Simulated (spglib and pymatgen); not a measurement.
KCd₄P₃: one structure

A powder of KCd4P3 is trigonal.

Simulated powder pattern, Cu Kα, λ = 1.54184 Å (kinematic, ideal powder, no thermal factors, no anomalous dispersion; the 18 strongest lines at most, above 1 %, up to 2θ = 90°):

| 2θ (°) | I/Imax (%) |
|---|---|
| 7.41 | 48 |
| 14.85 | 8.4 |
| 23.65 | 11 |
| 26.65 | 100 |
| 34.50 | 65 |
| 37.70 | 15 |
| 40.53 | 22 |
| 41.33 | 59 |
| 49.86 | 17 |
| 54.90 | 16 |
| 56.93 | 7.3 |
| 57.18 | 25 |
| 59.27 | 6.9 |
| 66.70 | 14 |
| 70.98 | 14 |
| 74.82 | 6.9 |
| 75.37 | 9.3 |
| 87.49 | 7.3 |

Question: Index the lines and give the lattice centring and cell parameters.

Answer: Centring R, a = b = 4.3686 Å, c = 35.7872 Å, α = β = 90.00°, γ = 120.00°. Lines: 7.41° (0003), 14.85° (0006), 23.65° (1 0 -1 1), 26.65° (0 1 -1 5), 34.50° (1 0 -1 10), 37.70° (0 0 0 15), 40.53° (1 0 -1 13), 41.33° (1 1 -2 0), 49.86° (2 0 -2 5), 54.90° (0 2 -2 10), 56.93° (0 1 -1 20), 57.18° (1 1 -2 15), 59.27° (0 2 -2 13), 66.70° (1 2 -3 5), 70.98° (2 1 -3 10), 74.82° (2 1 -3 13), 75.37° (3 0 -3 0), 87.49° (3 0 -3 15)+(0 3 -3 15). The structure behind the pattern has space group R-3m, hexagonal axes (No. 166); the lines alone need not fix it.

Coordinates from mp-1080467 of the Materials Project (computed, not measured). By spglib and pymatgen, symprec 0.01 Å.
